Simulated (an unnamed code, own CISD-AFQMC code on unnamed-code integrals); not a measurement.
Members of the series SiXY, Y = H; each row names its spin state. All species are isolated molecules in the gas phase. One relaxed conformer stands for each flexible species; it need not be the lowest. Strings in code marks are SMILES.

Quantity: adiabatic spin-state energy, in kJ/mol. HF references are unrestricted for open shells and restricted for singlets. The restricted reference of `[SiH2]`, `F[SiH]` and `[SiH]Cl` is unstable towards unrestricted orbitals. AFQMC values (own CISD-AFQMC code on the unnamed code integrals) carry a statistical error of up to ±1.13 kJ/mol (one standard error) and the bias of the phaseless constraint.

A: `[SiH]Cl`: multiplicity 3 minus multiplicity 1
B: `F[SiH]`: multiplicity 3 minus multiplicity 1
C: `[SiH2]`: multiplicity 3 minus multiplicity 1

Problem. Put the candidates in order of adiabatic spin-state energy, lowest first, for composite: frozen-core CCSD(T) with HF/cc-pV5Z and the correlation energy extrapolated as X^-3 from cc-pVQZ and cc-pV5Z, plus phaseless AFQMC minus CCSD(T) in cc-pVTZ // PBE0-D3(BJ)/def2-TZVP (unnamed code).

Solution. C (85.4 kJ/mol), A (142.1 kJ/mol), B (160.2 kJ/mol)
